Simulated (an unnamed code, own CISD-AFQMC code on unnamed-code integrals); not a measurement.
HAlCl, SMILES `[AlH-][Cl]` (excited triplet) (charge -1, multiplicity 3). This triplet is an excited state, 1.12 eV above the relaxed singlet at the level frozen-core CCSD(T)/aug-cc-pVTZ // PBE0-D3(BJ)/def2-TZVPD (unnamed code).

Cartesian coordinates (Å):
```xyz
3

Al    -0.2813     0.6674     0.0000
Cl     1.7584    -0.2432     0.0000
H     -1.4771    -0.4242     0.0000
```
Charge -1, spin multiplicity 3.

Frozen-core correlation energies in aug-cc-pVDZ at a geometry from PBE0-D3(BJ)/def2-TZVPD, on an HF energy of -702.04807 Ha (<S^2> = 2.00). Wave-function levels are from the unnamed code, the walk from an own CISD-AFQMC code on the unnamed code integrals (time step 0.005/Ha, trial state from CCSD amplitudes, largest double 0.03).

| level | correlation energy (mHa) |
|---|---|
| MP2 | -203.1 |
| CCSD | -228.0 |
| CCSD(T) | -234.3 |
| CCSDT(Q) | -235.6 |

Q: What correlation energy does phaseless AFQMC give, and where does it lie among these levels?

A: -235.5 ± 0.2 mHa (one standard error). AFQMC minus each level: MP2 -32.5 mHa, CCSD -7.5 mHa, CCSD(T) -1.3 mHa, CCSDT(Q) +0.0 mHa.
